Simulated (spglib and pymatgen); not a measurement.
Te₇Pd₂₀ structure problem

```cif
data_Pd60Te21
_chemical_formula_sum 'Te21 Pd60'
_space_group_name_H-M_alt 'R-3 :H'
_space_group_IT_number 148
_space_group_name_Hall '-R 3'
_cell_length_a 11.94977
_cell_length_b 11.94977
_cell_length_c 11.28066
_cell_angle_alpha 90.000
_cell_angle_beta 90.000
_cell_angle_gamma 120.000
loop_
_atom_site_label
_atom_site_type_symbol
_atom_site_symmetry_multiplicity
_atom_site_Wyckoff_symbol
_atom_site_fract_x
_atom_site_fract_y
_atom_site_fract_z
_atom_site_occupancy
Te1 Te 3 a 0.00000 0.00000 0.00000 1
Te2 Te 18 f 0.43486 0.13832 0.01935 1
Pd1 Pd 6 c 0.00000 0.00000 0.38027 1
Pd2 Pd 18 f 0.03322 0.17525 0.18699 1
Pd3 Pd 18 f 0.25556 0.20565 0.06167 1
Pd4 Pd 18 f 0.10191 0.43788 0.12132 1
```

Q: Compute the powder pattern for neutron radiation (λ = 1.5401 Å).

A: Simulated powder pattern, neutron, λ = 1.5401 Å (kinematic, ideal powder, no thermal factors, coherent scattering alone; the 30 strongest lines at most, above 1 %, up to 2θ = 90°):

```tsv
2θ (°)	d (Å)	I/Imax (%)	hkl
35.04	2.558	8.3	(4 -1 -3 2)+(3 1 -4 2)
35.27	2.542	8.2	(3 0 -3 3)+(0 3 -3 3)
35.56	2.522	11	(4 0 -4 1)
36.24	2.476	14	(0 2 -2 4)
38.23	2.352	21	(0 4 -4 2)
38.44	2.339	10	(2 2 -4 3)+(4 -2 -2 3)
38.71	2.323	19	(3 2 -5 1)+(5 -2 -3 1)
39.34	2.288	100	(2 1 -3 4)+(3 -1 -2 4)
39.87	2.258	91	(1 4 -5 0)+(4 1 -5 0)
41.21	2.188	12	(5 -3 -2 2)+(2 3 -5 2)
43.72	2.068	10	(2 0 -2 5)
45.01	2.012	18	(4 -3 -1 4)+(1 3 -4 4)
46.88	1.936	14	(1 4 -5 3)+(5 -1 -4 3)
57.26	1.607	12	(6 -4 -2 4)+(2 4 -6 4)
61.04	1.516	11	(7 -5 -2 3)+(2 5 -7 3)
63.82	1.457	11	(4 3 -7 4)+(7 -3 -4 4)
65.16	1.430	14	(5 3 -8 2)+(0 7 -7 2)
67.99	1.377	11	(7 -6 -1 4)+(1 6 -7 4)
69.07	1.358	12	(3 4 -7 5)+(7 -4 -3 5)
70.97	1.327	22	(1 2 -3 8)+(3 -2 -1 8)
72.04	1.309	17	(3 5 -8 4)+(7 0 -7 4)
72.40	1.304	11	(6 3 -9 0)+(3 6 -9 0)
73.09	1.293	25	(7 -1 -6 5)+(6 1 -7 5)
74.03	1.279	11	(8 -2 -6 4)+(6 2 -8 4)
76.55	1.243	16	(2 5 -7 6)+(7 -5 -2 6)
77.03	1.237	14	(8 -3 -5 5)+(5 3 -8 5)
77.38	1.232	22	(9 -6 -3 3)+(6 3 -9 3)
78.86	1.212	15	(5 -3 -2 8)+(2 3 -5 8)
79.50	1.204	11	(8 1 -9 1)+(9 -1 -8 1)
81.12	1.184	11	(9 -8 -1 2)+(1 8 -9 2)
```

Structure: Materials Project mp-29639, relaxed with DFT. By spglib and pymatgen, symprec 0.01 Å.
